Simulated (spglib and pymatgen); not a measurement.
```yaml
crystal:
  lattice:
    - [2.08757, 1.20526, 13.54029]
    - [-2.08757, 1.20526, 13.54029]
    - [0.00000, -2.41052, 13.54029]
  atoms:
    - { symbol: Cd, position: [0.28803, 0.28803, 0.28803] }
    - { symbol: Cd, position: [0.78815, 0.78815, 0.78815] }
    - { symbol: I, position: [0.99767, 0.99767, 0.99767] }
    - { symbol: I, position: [0.16449, 0.16449, 0.16449] }
    - { symbol: Br, position: [0.41760, 0.41760, 0.41760] }
    - { symbol: Br, position: [0.58406, 0.58406, 0.58406] }
```

### Question
Give the reciprocal lattice vectors (with 2π) and the volume of the Brillouin zone.

### Answer
rows in 1/Å:
```
 1.5049   0.8689   0.1547
-1.5049   0.8689   0.1547
 0.0000  -1.7377   0.1547
```

Zone volume 1.213 Å⁻³.

### Question
How many irreducible k-points remain of a Γ-centred 12×12×12 mesh, with time reversal?

### Answer
189 of 1728.

The structure is the DFT-relaxed one (GGA, GGA+U or r2SCAN) of Materials Project entry mp-1025115. (spglib and pymatgen; tolerance 0.01 Å.)
